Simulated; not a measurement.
Related cells compared by their work function (top / bottom face where they differ).

Cell A: a slab of ScSi (Cmcm) cut along (010), 8 atoms, rectangular cell of 3.67 × 4.00 Å (14.6 Å²), symmetry Pmma within 0.02 Å, 8.1 Å thick under 16 Å of vacuum, in-plane vectors held at the crystal's; planes from bottom to top: ScSi | Sc | Si × 2 | Sc | ScSi; all atoms within 0.5 Å of the crystal's sites, in a cell too small to show a reconstruction; the host is a cell whose start was taken from, or built on, an entry of a structure database, and that this text hasn't matched to a measured one; spin state with PBE: run without spin, k-point mesh 8×8×1.
```
CELL_PARAMETERS angstrom
      3.66687     0.00000     0.00000
      0.00000     3.99515     0.00000
      0.00000     0.00000    24.31541
ATOMIC_POSITIONS crystal
  Sc 0.75000 0.50000 0.44262
  Sc 0.25000 0.00000 0.34737
  Sc 0.75000 0.00000 0.65263
  Sc 0.25000 0.50000 0.55738
  Si 0.75000 0.50000 0.33269
  Si 0.25000 0.00000 0.46776
  Si 0.75000 0.00000 0.53224
  Si 0.25000 0.50000 0.66731
```

Cell B: a slab of ScSi (Cmcm) cut along (001), 16 atoms, oblique cell of 4.00 × 5.34 Å (19.8 Å²), symmetry C2/m within 0.02 Å, 13.1 Å thick under 16 Å of vacuum, in-plane vectors held at the crystal's; planes from bottom to top: ScSi × 8; all atoms within 0.5 Å of the crystal's sites, in a cell too small to show a reconstruction; the host is a cell whose start was taken from, or built on, an entry of a structure database, and that this text hasn't matched to a measured one; spin state with PBE: run without spin, k-point mesh 8×6×1.
```yaml
crystal:
  lattice:
    - [3.99515, 0.00000, 0.00000]
    - [-1.99757, 4.95625, 0.00000]
    - [0.00000, 0.00000, 28.83403]
  atoms:
    - { symbol: Sc, position: [0.13645, 0.27285, 0.33888] }
    - { symbol: Sc, position: [0.86000, 0.72005, 0.27771] }
    - { symbol: Si, position: [0.41945, 0.83886, 0.33941] }
    - { symbol: Si, position: [0.56134, 0.12227, 0.27276] }
    - { symbol: Sc, position: [0.13877, 0.27768, 0.46771] }
    - { symbol: Sc, position: [0.85912, 0.71817, 0.40404] }
    - { symbol: Si, position: [0.41923, 0.83841, 0.46795] }
    - { symbol: Si, position: [0.58085, 0.16146, 0.40410] }
    - { symbol: Sc, position: [0.14088, 0.28183, 0.59596] }
    - { symbol: Sc, position: [0.86123, 0.72232, 0.53229] }
    - { symbol: Si, position: [0.41915, 0.83854, 0.59590] }
    - { symbol: Si, position: [0.58077, 0.16159, 0.53205] }
    - { symbol: Sc, position: [0.14000, 0.27995, 0.72229] }
    - { symbol: Sc, position: [0.86355, 0.72715, 0.66112] }
    - { symbol: Si, position: [0.43866, 0.87773, 0.72724] }
    - { symbol: Si, position: [0.58055, 0.16114, 0.66059] }
```

All numbers come from an electronic-structure code, plane waves with PAW, the program's default PAW set, cutoff 420 eV, 500 eV for r2SCAN. The structures are at rest with PBE, within the held lattices; other levels are single points on them. Neutral cells; Fermi-Dirac smearing of at most 0.05 eV in the solids, energies taken to zero width. The lattices are those relaxed with PBE, so at other levels the solids can be strained, which adds to the spread. No structure search was made; lower ones may exist. No correction for cell size. A dispersion term ran beside these levels; it doesn't touch the electrons. Vacuum level less Fermi level; the slabs are metallic.

Predict the work function (top / bottom face where they differ) (eV) of each cell with PBE.


```json
[
 {"system": "A", "PBE": "4.69"},
 {"system": "B", "PBE": "3.68"}
]
```

With PBE the top face's value of A exceeds that of B by 1.01 eV.

Does the picture change with the functional?


```
system  r2SCAN
------  ------
A         4.81
B         3.71
```

With r2SCAN the top face's value of A exceeds that of B by 1.1 eV.
